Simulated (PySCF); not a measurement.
Gas-phase reaction: Sn2O2 + 2 H2O → 2 SnO2 + 4 H

Method: PySCF energies (xtb for GFN2) plus ideal-gas RRHO corrections (1 bar). † marks an energy on the PBE0/def2-TZVP geometry and frequencies; other levels use their own. Open shells (unrestricted): H (multiplicity 2); the rest are closed-shell singlets. GFN2 has no spin-polarisation term. B3LYP is the form with VWN-RPA correlation. Sn: scalar-relativistic def2 core potential, no spin-orbit coupling. Sn2O2, SnO2: computed as isolated molecules; such fragments, hydroxides, amides, oligomers or adducts are transient or little studied in the gas.

```tsv
level	ΔH°(298 K), kJ
B3LYP/def2-TZVP†	1644
GFN2-xTB	1675
HF/def2-TZVP†	[?]
PBE/def2-SVP	[?]
PBE0/def2-QZVP†	[?]
PBE0/def2-SVP†	1694
r2SCAN/def2-TZVP†	1603
ωB97X-V/def2-TZVP†	[?]
```

### Question
Fill in the missing entries.

### Answer

- HF/def2-TZVP†, ΔH°(298 K), kJ: 1628
- PBE/def2-SVP, ΔH°(298 K), kJ: 1564
- PBE0/def2-QZVP†, ΔH°(298 K), kJ: 1654
- ωB97X-V/def2-TZVP†, ΔH°(298 K), kJ: 1670
